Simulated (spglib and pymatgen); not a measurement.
Space group P4/mmm (No. 123); a = b = 4.1669 Å, c = 8.3416 Å, α = β = γ = 90.00°

| atom | site | symmetry | x | y | z |
|---|---|---|---|---|---|
| Sr | 1b | 4/mmm | 0.0000 | 0.0000 | 0.5000 |
| La | 1a | 4/mmm | 0.0000 | 0.0000 | 0.0000 |
| B | 8t | .m. | 0.2014 | 0.5000 | 0.2493 |
| B | 2h | 4mm | 0.5000 | 0.5000 | 0.3988 |
| B | 2h | 4mm | 0.5000 | 0.5000 | 0.1001 |

**Question.** Compute the powder pattern for Cu Kα radiation (λ = 1.54184 Å).

**Answer.** Simulated powder pattern, Cu Kα, λ = 1.54184 Å (kinematic, ideal powder, no thermal factors, no anomalous dispersion; the 30 strongest lines at most, above 1 %, up to 2θ = 90°):

| 2θ (°) | d (Å) | I/Imax (%) | hkl |
|---|---|---|---|
| 10.61 | 8.342 | 11 | (001) |
| 21.30 | 4.171 | 26 | (002) |
| 21.32 | 4.167 | 52 | (100) |
| 23.87 | 3.728 | 6.6 | (101) |
| 30.32 | 2.948 | 100 | (102) |
| 30.34 | 2.946 | 50 | (110) |
| 32.22 | 2.778 | 3.1 | (111) |
| 37.37 | 2.406 | 64 | (112) |
| 43.39 | 2.085 | 11 | (004) |
| 43.43 | 2.083 | 22 | (200) |
| 48.84 | 1.865 | 24 | (104) |
| 48.87 | 1.864 | 24 | (202) |
| 48.87 | 1.863 | 24 | (210) |
| 53.86 | 1.702 | 12 | (114) |
| 53.89 | 1.701 | 24 | (212) |
| 63.07 | 1.474 | 9.1 | (204) |
| 63.11 | 1.473 | 4.6 | (220) |
| 67.39 | 1.390 | 26 | (214) |
| 67.42 | 1.389 | 13 | (222) |
| 71.54 | 1.319 | 10 | (106) |
| 71.61 | 1.318 | 10 | (302) |
| 71.61 | 1.318 | 10 | (310) |
| 75.63 | 1.257 | 6.1 | (116) |
| 75.70 | 1.256 | 12 | (312) |
| 83.62 | 1.156 | 3.9 | (206) |
| 83.65 | 1.156 | 3.9 | (304) |
| 83.68 | 1.156 | 3.9 | (320) |
| 87.55 | 1.114 | 8.4 | (216) |
| 87.59 | 1.114 | 8.4 | (314) |
| 87.61 | 1.114 | 8.4 | (322) |

Structure: Materials Project mp-1218188, relaxed with DFT. Analysis: spglib and pymatgen, 0.01 Å.
